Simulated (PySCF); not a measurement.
Gas-phase reaction: GaI + Br₂ → GaBr + IBr

Method: PySCF energies (xtb for GFN2) plus ideal-gas RRHO corrections (1 bar). † marks an energy on the PBE0/def2-TZVP geometry and frequencies; other levels use their own. MP2 and CCSD(T) freeze the core. All species are closed-shell singlets. B3LYP is the form with VWN-RPA correlation. I: scalar-relativistic def2 core potential, no spin-orbit coupling. Br, Ga: all electrons, no relativistic terms. MP2 isn't extrapolated to the basis-set limit. CCSD(T) isn't extrapolated to the basis-set limit.

| level | ΔH°(298 K), kJ |
|---|---|
| B3LYP/def2-TZVP† | -52 |
| BLYP/def2-TZVP† | -50 |
| CCSD(T)/def2-TZVPP† | … |
| GFN2-xTB | -36 |
| HF/def2-TZVP† | -56 |
| M06-2X/def2-TZVP† | … |
| MP2/def2-SVP† | … |
| PBE/def2-SVP | … |
| r2SCAN/def2-TZVP† | -52 |
| ωB97M-V/def2-TZVP† | -54 |

### Question
Complete the blanks.

### Answer

- CCSD(T)/def2-TZVPP†, ΔH°(298 K), kJ: -51
- M06-2X/def2-TZVP†, ΔH°(298 K), kJ: -51
- MP2/def2-SVP†, ΔH°(298 K), kJ: -52
- PBE/def2-SVP, ΔH°(298 K), kJ: -44
